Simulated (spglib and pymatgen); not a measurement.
Simulated powder pattern, Co Kα, λ = 1.79026 Å (kinematic, ideal powder, no thermal factors, no anomalous dispersion; the 14 strongest lines at most, above 1 %, up to 2θ = 90°):

| 2θ (°) | I/Imax (%) |
|---|---|
| 24.30 | 45 |
| 34.64 | 100 |
| 42.77 | 54 |
| 49.80 | 45 |
| 56.16 | 20 |
| 62.08 | 39 |
| 73.08 | 27 |
| 78.32 | 11 |
| 83.47 | 18 |
| 88.56 | 19 |

Problem. To which candidate does the pattern belong?
A. Cs2MgCl4, Pnma (No. 62), a = 9.8340 Å, b = 7.4736 Å, c = 13.3211 Å, α = β = γ = 90.00°
B. CsMgF3, Pm-3m (No. 221), a = b = c = 4.2523 Å, α = β = γ = 90.00°
C. Ba2Mg3F10, C2/m (No. 12), a = 18.5041 Å, b = 5.9403 Å, c = 7.7946 Å, α = γ = 90.00°, β = 112.09°
D. CsAu2F7, C2/c (No. 15), a = 11.4080 Å, b = 10.7654 Å, c = 7.3855 Å, α = γ = 90.00°, β = 125.03°

Solution. B, CsMgF3, Pm-3m (No. 221), a = b = c = 4.2523 Å, α = β = γ = 90.00°

Other candidates: Cs2MgCl4, DFT-relaxed, Materials Project mp-568909; CsAu2F7, DFT-relaxed, Materials Project mp-554737; Ba2Mg3F10, DFT-relaxed, Materials Project mp-541162.

The structure is the DFT-relaxed one (GGA, GGA+U or r2SCAN) of Materials Project entry mp-8401. (spglib and pymatgen; tolerance 0.01 Å.)
